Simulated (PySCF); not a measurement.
Gas-phase reaction: 6 HBNH + BCl3.NH3 → B3N3Cl3H3 + 2 B2H6 + 2 N2

Method: PySCF energies (xtb for GFN2) plus ideal-gas RRHO corrections (1 bar). † marks an energy on the PBE0/def2-TZVP geometry and frequencies; other levels use their own. MP2 and CCSD(T) freeze the core. 6-31G* has spherical d functions here. All species are closed-shell singlets. B3LYP is the form with VWN-RPA correlation. Adducts (BCl3.NH3) have no counterpoise correction, and HF, PBE, BLYP, B3LYP and PBE0 lack dispersion. HBNH, BCl3.NH3: computed as isolated molecules; such fragments, hydroxides, amides, oligomers or adducts are transient or little studied in the gas. MP2 isn't extrapolated to the basis-set limit; its ΔH°(298 K) is -683.2 kJ in def2-SVP and -669.1 kJ in def2-TZVPP. CCSD(T) isn't extrapolated to the basis-set limit. The harmonic model lacks anharmonicity and excited electronic states, which grow with temperature; levels with a mode under 35 cm⁻¹ are left out. Internal rotation in BCl3.NH3 is treated as a harmonic vibration of one conformer, which makes the entropy rough. Soft modes under 120 cm⁻¹ make the harmonic entropy rough for B3N3Cl3H3.

```csv
level,"ΔE electronic, kJ","ΔH°(298 K), kJ","ΔS°(298 K), J/K","ΔG°(1600 K), kJ"
B3LYP/6-31G*,-724,-720,-361,-101
B3LYP/def2-TZVP†,-616,-612,-361,7
BLYP/def2-TZVP†,-561,-557,-361,62
CCSD(T)/def2-SVP†,-700,-697,-361,-77
GFN2-xTB,-95,-106,-379,538
HF/6-31G*,-803,-804,-349,-208
HF/def2-TZVP†,-732,-728,-361,-108
MP2/def2-SVP†,-687,-683,-361,-64
PBE/def2-TZVP†,-666,-663,-361,-43
```
ΔH° is lowest at HF/6-31G* and highest at GFN2-xTB. No reference value is set beside these.
